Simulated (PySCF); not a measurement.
Gas-phase reaction: 2 GeF₂ + 3 Cl₂ → 2 GeCl₃ + 2 F₂

Computed with PySCF (xtb for GFN2) and rigid-rotor harmonic-oscillator thermochemistry at 1 bar. † marks an energy on the PBE0/def2-TZVP geometry and frequencies; other levels use their own. MP2 and CCSD(T) freeze the core. 6-31G* has spherical d functions here. Open shells (unrestricted): GeCl₃ (multiplicity 2); the rest are closed-shell singlets. GFN2 has no spin-polarisation term. B3LYP is the form with VWN-RPA correlation. Ge: all electrons, no relativistic terms. GeCl₃: computed as isolated molecules; such fragments, hydroxides, amides, oligomers or adducts are transient or little studied in the gas. MP2 isn't extrapolated to the basis-set limit; its ΔH°(298 K) is 471.2 kJ in def2-SVP and 541.8 kJ in def2-TZVPP. CCSD(T) isn't extrapolated to the basis-set limit. The harmonic model lacks anharmonicity and excited electronic states, which grow with temperature; levels with a mode under 35 cm⁻¹ are left out.

| level | ΔE electronic, kJ | ΔH°(298 K), kJ | ΔS°(298 K), J/K | ΔG°(1800 K), kJ |
|---|---|---|---|---|
| B3LYP/6-31G* | 488 | 492 | -131 | 706 |
| CCSD(T)/def2-SVP† | 463 | 468 | -134 | 688 |
| GFN2-xTB | 653 | 657 | -126 | 861 |
| HF/6-31G* | 466 | 471 | -139 | 700 |
| MP2/def2-SVP† | 466 | 471 | -134 | 692 |
| PBE0/def2-QZVP† | 538 | 542 | -134 | 763 |
| PBE0/def2-SVP† | 427 | 432 | -134 | 652 |
| LDA/def2-TZVP† | 530 | 535 | -134 | 755 |
| ωB97M-V/def2-TZVP† | 559 | 564 | -134 | 784 |
| ωB97X-V/def2-TZVP† | 539 | 544 | -134 | 764 |
ΔH° is lowest at PBE0/def2-SVP† and highest at GFN2-xTB. No reference value is set beside these.
